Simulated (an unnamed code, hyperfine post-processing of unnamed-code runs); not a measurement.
# A contact shift by hand: 7Li in LiVPO4

A spin-polarised calculation (DFT, r2SCAN, plane-wave PAW, default files (PAW set soft_2), collinear spin, scalar-relativistic; the unnamed code) with all V moments parallel (S = 1.5 each) puts a spin density ρ↑ − ρ↓ of 0.00462 e/Å³, counted along the moments, at one Li nucleus (6 V through links of 95 to 97° (4) and 113 to 121° (4)). Take g = 2, spin-only moments and Θ = 0 K (a pure Curie law); γ/2π of 7Li is 16.5483 MHz/T.

**Task.** Find the contact field, the hyperfine constant and the contact shift at 320 K and 380 K, supposing that the crystal is a paramagnet with these local moments at both.

1. A spin density ρ_s carries a moment density μB ρ_s, and the contact field is B_c = (2μ₀/3) μB ρ_s. For 1 e/Å³ that is 7.769 T, so B_c = 0.03589 T.

2. With H = A S·I summed over the ions, A = γB_c/(2πS) = 16.5483 × 0.03589 / 1.5 = 0.396 MHz.

3. In a field B0 the paramagnet reaches only a fraction of saturation, M/M_sat = g μB (S + 1) B0 / [3 k_B (T − Θ)]. At 320 K this is 3.4985e-03 per tesla, or 4.09 % at 11.7 T.

4. The shift is that fraction of B_c over B0, so B0 drops out: δ = 0.03589 × 3.4985e-03 × 10⁶ = 126 ppm at 320 K.

5. At 380 K it scales by (320 − Θ)/(380 − Θ) = 0.842, to 106 ppm.

6. The sign says that the spin at the nucleus is parallel to the V moments, as where half-filled orbitals delocalise onto the site. Over this level and the 2 others of the session's ladder with the same moment and an open gap (any hybrids aside), the field runs from 0.0324 to 0.0460 T. Orbital and pseudocontact parts are not included.

Wall times in the study that this comes from, which may hold more runs than are used here (unnamed code, LiVPO4, 28 atoms), all on 4 threads of Intel Xeon Platinum 8259CL at 2.50GHz (Skylake/Cascade Lake), shared host:

| run | level | k-mesh | cutoff | runs | wall time |
| --- | --- | --- | --- | --- | --- |
| relaxation of atoms and fields at the nuclei | r2SCAN, spin-polarised | 2×4×5 | 500 eV | 1 | 4 min |
| SCF and fields at the nuclei | r2SCAN, spin-polarised | 3×4×5 | 500 eV | 2 | 91 s to 2.5 min each |
| SCF and fields at the nuclei | PBEsol+U, spin-polarised | 3×4×5 | 420 eV | 1 | 45 s |
| SCF and fields at the nuclei | r2SCAN+U, spin-polarised | 3×4×5 | 500 eV | 1 | 91 s |

[Hosts, paths, dates, database ids (printed as entryN), source tags and the programs' standing remarks are cut or masked in the printed files.]
